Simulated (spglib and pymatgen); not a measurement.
# ErAsSe in Pnma

Space group Pnma (No. 62); a = 17.3203 Å, b = 3.8677 Å, c = 3.9044 Å, α = 90.00°, β = 90.00°, γ = 90.00°

| atom | site | symmetry | x | y | z |
|---|---|---|---|---|---|
| Er | 4c | .m. | 0.1398 | 0.2500 | 0.7608 |
| As | 4c | .m. | 0.0016 | 0.2500 | 0.2870 |
| Se | 4c | .m. | 0.1876 | 0.7500 | 0.2583 |

The cell is strained by +2 % along [100]; perpendicular directions and fractional coordinates are kept.

**Question.** What space group results, and how do the sites split?

**Answer.** Orthorhombic, point group mmm (order 8, from 8), Pearson symbol oP12. Geometry alone; nothing is said of energy. Sites in one of the equivalent settings:

Space group Pnma (No. 62); a = 17.6667 Å, b = 3.8677 Å, c = 3.9044 Å, α = 90.00°, β = 90.00°, γ = 90.00°

| atom | site | symmetry | x | y | z |
|---|---|---|---|---|---|
| Er | 4c | .m. | 0.1398 | 0.2500 | 0.7608 |
| As | 4c | .m. | 0.0016 | 0.2500 | 0.2870 |
| Se | 4c | .m. | 0.1876 | 0.7500 | 0.2583 |

Coordinates from mp-1213048 of the Materials Project (computed, not measured). Worked out with spglib and pymatgen to 0.01 Å.
